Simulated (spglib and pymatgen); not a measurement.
```yaml
crystal:
  lattice:
    - [6.07843, -1.67839, 0.00000]
    - [6.07843, 1.67839, 0.00000]
    - [-2.45460, 0.00000, 5.20701]
  atoms:
    - { symbol: Ce, position: [0.60330, 0.60330, 0.80338] }
    - { symbol: Ce, position: [0.39670, 0.39670, 0.19662] }
    - { symbol: Mo, position: [0.84069, 0.84069, 0.67596] }
    - { symbol: Mo, position: [0.15931, 0.15931, 0.32404] }
    - { symbol: C, position: [0.00000, 0.00000, 0.00000] }
    - { symbol: C, position: [0.74764, 0.74764, 0.26161] }
    - { symbol: C, position: [0.25236, 0.25236, 0.73839] }
```

Task: Write the same structure as an XYZ file.

Result: 
```xyz
7
Lattice="6.0784 -1.6784 0.0000 6.0784 1.6784 0.0000 -2.4546 0.0000 5.2070" Properties=species:S:1:pos:R:3 pbc="T T T"
Ce     5.3623     0.0000     4.1832
Ce     4.3400     0.0000     1.0238
Mo     8.5610     0.0000     3.5197
Mo     1.1413     0.0000     1.6873
C      0.0000     0.0000     0.0000
C      8.4468     0.0000     1.3622
C      1.2555     0.0000     3.8448
```

Coordinates from mp-13263 of the Materials Project (computed, not measured). (spglib and pymatgen; tolerance 0.01 Å.)
